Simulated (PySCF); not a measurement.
Gas-phase reaction: 3 AlH₃ + 2 C₄H₁₀ (isobutane) → 3 AlH(CH₃)₂ + 2 CH₄

Energies from PySCF, thermal terms from the rigid-rotor harmonic-oscillator model, ideal gas at 1 bar. † marks an energy on the PBE0/def2-TZVP geometry and frequencies. All species are closed-shell singlets. AlH₃, AlH(CH₃)₂: computed as isolated molecules; such fragments, hydroxides, amides, oligomers or adducts are transient or little studied in the gas.

HF/def2-TZVP† gives ΔH°(298 K) = -212 kJ.

Question: What do LDA/def2-TZVP†, BLYP/def2-TZVP†, M06-2X/def2-TZVP† give?

Answer: LDA/def2-TZVP†: -249 kJ; BLYP/def2-TZVP†: -287 kJ; M06-2X/def2-TZVP†: -295 kJ. For scale, ΔH°(298 K) is -212 kJ at this level, -261 kJ at ωB97M-V/def2-TZVP†, and runs from -295 to -177 kJ over the 17 levels computed.
